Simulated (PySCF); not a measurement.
Gas-phase reaction: 3 MoO3 + 3 Cl2 = 3 MoO2Cl2 + O3

Energies from PySCF (xtb for GFN2), thermal terms from the rigid-rotor harmonic-oscillator model, ideal gas at 1 bar. S°(298 K) at PBE0/def2-TZVP differs from the NASA 1993 table for MoO3 (+7 J/mol/K); whether the harmonic model or the table's entry is off was not settled. † marks an energy on the PBE0/def2-TZVP geometry and frequencies; other levels use their own. CCSD(T) freezes the core. All species are closed-shell singlets. Mo: scalar-relativistic def2 core potential, no spin-orbit coupling. CCSD(T) isn't extrapolated to the basis-set limit; its ΔH°(298 K) is -777.2 kJ in def2-SVP and -713.7 kJ in def2-TZVPP. The harmonic model lacks anharmonicity and excited electronic states, which grow with temperature; levels with a mode under 35 cm⁻¹ are left out. Strong static correlation: MoO3, O3. Soft modes under 120 cm⁻¹ make the harmonic entropy rough for MoO2Cl2. Warning, large T1 diagnostic: MoO2Cl2, MoO3, O3 (CCSD(T)/def2-SVP†).

ΔH° and ΔS° at 298 K: BLYP/def2-TZVP† -650 kJ, -267 J/K; CCSD(T)/def2-SVP† -777 kJ, -267 J/K; GFN2-xTB -898 kJ, -261 J/K.

### Question
With the heat capacities included, give log10 K (1 bar) at 800, 1000, 1200, 2000, 2500 K from BLYP/def2-TZVP†, CCSD(T)/def2-SVP†, GFN2-xTB.

### Answer
```csv
T (K),BLYP/def2-TZVP†,CCSD(T)/def2-SVP†,GFN2-xTB
800,28.8,37.1,45.3
1000,20.4,27.1,33.6
1200,14.9,20.4,25.9
2000,4.0,7.3,10.7
2500,0.7,3.4,6.2
```
